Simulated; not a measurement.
Gas-phase reaction in SMILES: CC(C)O [propan-2-ol] → [OH] (HO) + C[CH]C (the C-O bond at the site shown breaks; other sites are not compared here)
Geometries: B3LYP-D3(BJ)/def2-TZVP minima from the program, one conformer each, not searched for the lowest.

Quantity: bond dissociation energy (electronic energy difference), in kJ/mol. Cores are frozen in the correlated levels unless marked. UHF or UKS for open shells. Spin-orbit coupling is left out. Non-relativistic. CBS marks a two-point X^-3 extrapolation of the correlation energy; Hartree-Fock from the larger set. The bracket is a focal-point correction in the basis named.

```tsv
level	program	bond dissociation energy (kJ/mol)	minus last row
HF/6-31G*	unnamed code	255.2	-170.6
r2SCAN-D3(BJ)/def2-TZVPD	unnamed code + dftd3	389.0	-36.8
PBE0/def2-QZVPP	unnamed code	398.8	-27.0
r2SCAN0-D4/def2-TZVPD	unnamed code + dftd4	377.9	-47.9
CAM-B3LYP-D4/def2-TZVPD	unnamed code + dftd4	405.0	-20.8
RI-MP2/CBS(cc-pVTZ,cc-pVQZ)+[CCSD(T)-MP2]/cc-pVDZ	unnamed code	429.9	4.1
RI-MP2/CBS(cc-pVTZ,cc-pVQZ)+[CCSD(T)-MP2]/cc-pVTZ	unnamed code	425.8	0.0
```
